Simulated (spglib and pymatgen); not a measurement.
CsDy$_{2}$Cl$_{7}$ in Pnma

Space group Pnma (No. 62); a = 13.526 Å, b = 6.987 Å, c = 12.665 Å, α = β = γ = 90.00°

| atom | site | symmetry | x | y | z |
|---|---|---|---|---|---|
| Cs | 4c | .m. | 0.0399 | 0.2500 | 0.8012 |
| Dy | 4c | .m. | 0.2400 | 0.2500 | 0.4576 |
| Dy | 4c | .m. | 0.2489 | 0.2500 | 0.1540 |
| Cl | 8d | 1 | 0.1785 | 0.0099 | 0.3045 |
| Cl | 8d | 1 | 0.1260 | 0.0090 | 0.5727 |
| Cl | 8d | 1 | 0.1329 | 0.0102 | 0.0382 |
| Cl | 4c | .m. | 0.3900 | 0.2500 | 0.3084 |

**Question.** Decompose the zone-centre vibrations into irreducible representations and say which are IR or Raman active.

**Answer.** Point group mmm, 40 atoms in the primitive cell, 120 modes. Γ = 17Ag + 13B1g + 17B2g + 13B3g + 13Au + 17B1u + 13B2u + 17B3u. Acoustic: B1u + B2u + B3u. IR active: 16B1u + 12B2u + 16B3u. Raman active: 17Ag + 13B1g + 17B2g + 13B3g. Silent: 13Au. (Labels as in phonopy's character tables, standard setting.)

**Question.** Can this crystal be polar, piezoelectric or chiral, and how many independent tensor components has it?

**Answer.** 
```
Item                                                                                   Result
------------------------  -------------------------------------------------------------------
Point group                                                                               mmm
Centre of inversion                                                                       yes
Chiral (Sohncke) group                                                                     no
Spontaneous polarisation                                                            forbidden
Dielectric tensor                                       3 independent; non-zero ε11, ε22, ε33
Piezoelectric tensor                                                                 all zero
Elastic tensor            9 independent; non-zero C11, C12, C13, C22, C23, C33, C44, C55, C66
```

(Cartesian frame: a along x, b in the xy plane; Voigt indices.)

The structure is the DFT-relaxed one (GGA, GGA+U or r2SCAN) of Materials Project entry mp-1213680. Worked out with spglib and pymatgen to 0.01 Å.
